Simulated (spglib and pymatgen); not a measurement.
DyTl3 is taken in the cubic space group Pm-3m (No. 221), the Cu3Au type structure, Pearson symbol cP4. Cell: a = b = c = 4.717 Å, α = β = γ = 90.00°. Dy on 1a sees 12 Tl at 3.335 Å and 6 Dy at 4.717 Å. Tl on 3c is surrounded by 8 Tl at 3.335 Å and 4 Dy at 3.335 Å (cuboctahedral). (Neighbours: up to the widest gap in distance over summed covalent radii, below 1.35, at either atom.)

### Question
Compute the powder pattern for Cu Kα radiation (λ = 1.54184 Å).

### Answer
Simulated powder pattern, Cu Kα, λ = 1.54184 Å (kinematic, ideal powder, no thermal factors, no anomalous dispersion; the 30 strongest lines at most, above 1 %, up to 2θ = 90°):

```json
[
 {"2θ (°)": "32.89", "d (Å)": "2.723", "I/Imax (%)": "100", "hkl": "(111)"},
 {"2θ (°)": "38.16", "d (Å)": "2.358", "I/Imax (%)": "51", "hkl": "(200)"},
 {"2θ (°)": "55.07", "d (Å)": "1.668", "I/Imax (%)": "36", "hkl": "(220)"},
 {"2θ (°)": "65.65", "d (Å)": "1.422", "I/Imax (%)": "42", "hkl": "(311)"},
 {"2θ (°)": "68.97", "d (Å)": "1.362", "I/Imax (%)": "12", "hkl": "(222)"},
 {"2θ (°)": "81.65", "d (Å)": "1.179", "I/Imax (%)": "5.9", "hkl": "(400)"}
]
```

Structure: Materials Project mp-2415, relaxed with DFT. Worked out with spglib and pymatgen to 0.01 Å.
